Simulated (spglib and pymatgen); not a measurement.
Space group P4/mmm (No. 123); a = 3.969 Å, b = 3.969 Å, c = 9.689 Å, α = 90.00°, β = 90.00°, γ = 90.00°

| atom | site | symmetry | x | y | z |
|---|---|---|---|---|---|
| Cs | 1b | 4/mmm | 0.0000 | 0.0000 | 0.5000 |
| Cu | 4i | 2mm. | 0.0000 | 0.5000 | 0.1493 |
| S | 2h | 4mm | 0.5000 | 0.5000 | 0.2711 |
| S | 1a | 4/mmm | 0.0000 | 0.0000 | 0.0000 |

Question: List the spots of the zero-order Laue zone for the beam along [110].

Answer: one of each Friedel pair, out to 0.63 1/Å (kinematic intensities, thin crystal, no double diffraction; above 0.5 % of the strongest):

```csv
hkl,g (1/Å),d (Å),I (%)
001,0.103,9.689,1.1
003,0.310,3.230,70
1 -1 0,0.356,2.807,2.3
1 -1 1,0.371,2.696,45
1 -1 -1,0.371,2.696,45
1 -1 2,0.412,2.429,16
1 -1 -2,0.412,2.429,16
004,0.413,2.422,3.8
1 -1 3,0.472,2.119,25
1 -1 -3,0.472,2.119,25
005,0.516,1.938,9.8
1 -1 4,0.545,1.834,100
1 -1 -4,0.545,1.834,100
006,0.619,1.615,33
1 -1 5,0.627,1.595,5.4
1 -1 -5,0.627,1.595,5.4
```

Structure: Materials Project mp-7785, relaxed with DFT. By spglib and pymatgen, symprec 0.01 Å.
